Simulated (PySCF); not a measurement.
Gas-phase reaction: 2 Ga2O + 2 H2O2 = 4 GaOH + O2

Method: PySCF energies plus ideal-gas RRHO corrections (1 bar). S°(298 K) at PBE0/def2-TZVP differs from the NASA 1993 table for H2O2 (-8 J/mol/K); whether the harmonic model or the table's entry is off was not settled. † marks an energy on the PBE0/def2-TZVP geometry and frequencies; other levels use their own. 6-31G* has spherical d functions here. Open shells (unrestricted): O2 (multiplicity 3); the rest are closed-shell singlets. B3LYP is the form with VWN-RPA correlation. Ga: all electrons, no relativistic terms. No R ln 2 is added for the mirror-image form of H2O2. GaOH: computed as isolated molecules; such fragments, hydroxides, amides, oligomers or adducts are transient or little studied in the gas. The harmonic model lacks anharmonicity and excited electronic states, which grow with temperature; levels with a mode under 35 cm⁻¹ are left out. Internal rotation in H2O2 is treated as a harmonic vibration of one conformer, which makes the entropy rough. Soft modes under 120 cm⁻¹ make the harmonic entropy rough for Ga2O.

ΔH° and ΔS° at 298 K: B3LYP/def2-TZVP† -172 kJ, 167 J/K; BLYP/def2-TZVP† -168 kJ, 167 J/K; HF/6-31G* -239 kJ, 156 J/K; HF/def2-TZVP† -266 kJ, 167 J/K; PBE0/def2-QZVP† -176 kJ, 167 J/K; PBE0/def2-TZVP -169 kJ, 167 J/K.

Problem. With the heat capacities included, give log10 K (1 bar) at 500, 800, 1000, 1400, 1800 K from B3LYP/def2-TZVP†, BLYP/def2-TZVP†, HF/6-31G*, HF/def2-TZVP†, PBE0/def2-QZVP†, PBE0/def2-TZVP.

Solution. 
```json
[
 {"T (K)": "500", "B3LYP/def2-TZVP†": "26.7", "BLYP/def2-TZVP†": "26.3", "HF/6-31G*": "33.1", "HF/def2-TZVP†": "36.6", "PBE0/def2-QZVP†": "27.1", "PBE0/def2-TZVP": "26.4"},
 {"T (K)": "800", "B3LYP/def2-TZVP†": "20.0", "BLYP/def2-TZVP†": "19.7", "HF/6-31G*": "23.8", "HF/def2-TZVP†": "26.2", "PBE0/def2-QZVP†": "20.2", "PBE0/def2-TZVP": "19.8"},
 {"T (K)": "1000", "B3LYP/def2-TZVP†": "17.7", "BLYP/def2-TZVP†": "17.5", "HF/6-31G*": "20.7", "HF/def2-TZVP†": "22.7", "PBE0/def2-QZVP†": "17.9", "PBE0/def2-TZVP": "17.6"},
 {"T (K)": "1400", "B3LYP/def2-TZVP†": "15.1", "BLYP/def2-TZVP†": "14.9", "HF/6-31G*": "17.0", "HF/def2-TZVP†": "18.6", "PBE0/def2-QZVP†": "15.2", "PBE0/def2-TZVP": "15.0"},
 {"T (K)": "1800", "B3LYP/def2-TZVP†": "13.6", "BLYP/def2-TZVP†": "13.4", "HF/6-31G*": "15.0", "HF/def2-TZVP†": "16.3", "PBE0/def2-QZVP†": "13.7", "PBE0/def2-TZVP": "13.5"}
]
```
